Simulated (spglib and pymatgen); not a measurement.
## SrZnSbF in P4/nmm

Space group P4/nmm, origin choice 1 (No. 129); a = 4.355 Å, b = 4.355 Å, c = 9.476 Å, α = 90.00°, β = 90.00°, γ = 90.00°

```csv
atom,site,symmetry,x,y,z
Sr,2c,4mm,0.5000,0.0000,0.1399
Zn,2b,-4m2,0.5000,0.5000,0.5000
Sb,2c,4mm,0.0000,0.5000,0.3210
F,2a,-4m2,0.0000,0.0000,0.0000
```

**Question.** Describe the stacking of atomic layers parallel to (001) and the surface mesh of an ideal cut.

**Answer.** Surface mesh 4.355 Å × 4.355 Å, angle 90.0°, area 18.96 Å². The stacking repeats (up to a lateral shift) every 9.476 Å. Layers (atoms within 0.1 Å grouped), per mesh:

```json
[
 {"layer": "1", "height (Å)": "0.00", "atoms": "Sr", "formal charge": "+2", "gap to next (Å)": "1.33"},
 {"layer": "2", "height (Å)": "1.33", "atoms": "F2", "formal charge": "-2", "gap to next (Å)": "1.33"},
 {"layer": "3", "height (Å)": "2.65", "atoms": "Sr", "formal charge": "+2", "gap to next (Å)": "1.72"},
 {"layer": "4", "height (Å)": "4.37", "atoms": "Sb", "formal charge": "-3", "gap to next (Å)": "1.70"},
 {"layer": "5", "height (Å)": "6.06", "atoms": "Zn2", "formal charge": "+4", "gap to next (Å)": "1.70"},
 {"layer": "6", "height (Å)": "7.76", "atoms": "Sb", "formal charge": "-3", "gap to next (Å)": "1.72"}
]
```

With formal charges Sr +2, Zn +2, Sb -3, F -1: every repeat unit of whole layers carries a dipole, Tasker type III (polar); the ideal cut needs charge compensation.

Structure: Materials Project mp-1078903, relaxed with DFT. Worked out with spglib and pymatgen to 0.01 Å.
